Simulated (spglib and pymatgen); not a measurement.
NbNiAs: a form to analyse

Input:

```xyz
12
Lattice="6.3316 0.0000 0.0000 0.0000 3.7103 0.0000 0.0000 0.0000 7.2710" Properties=species:S:1:pos:R:3 pbc="T T T"
Nb     0.1080     0.9276     1.1885
Nb     6.2236     2.7827     6.0825
Nb     3.0578     2.7827     4.8240
Nb     3.2737     0.9276     2.4470
Ni     1.0146     0.9276     4.1755
Ni     5.3170     2.7827     3.0955
Ni     2.1512     2.7827     0.5400
Ni     4.1804     0.9276     6.7310
As     5.0023     0.9276     4.4999
As     1.3293     2.7827     2.7711
As     4.4951     2.7827     0.8644
As     1.8365     0.9276     6.4067
```

Problem. Determine the space group and list the independent atoms.

Solution. Orthorhombic, point group mmm, Pearson symbol oP12; the primitive cell holds 12 atoms. Sites, in one of the equivalent choices of origin:

Space group Pnma (No. 62); a = 6.3316 Å, b = 3.7103 Å, c = 7.2710 Å, α = 90.00°, β = 90.00°, γ = 90.00°

```
atom  site  symmetry       x       y       z
----  ----  --------  ------  ------  ------
Nb      4c       .m.  0.0171  0.2500  0.1635
Ni      4c       .m.  0.1602  0.2500  0.5743
As      4c       .m.  0.2099  0.7500  0.3811
```

Coordinates from mp-1103243 of the Materials Project (computed, not measured). By spglib and pymatgen, symprec 0.01 Å.
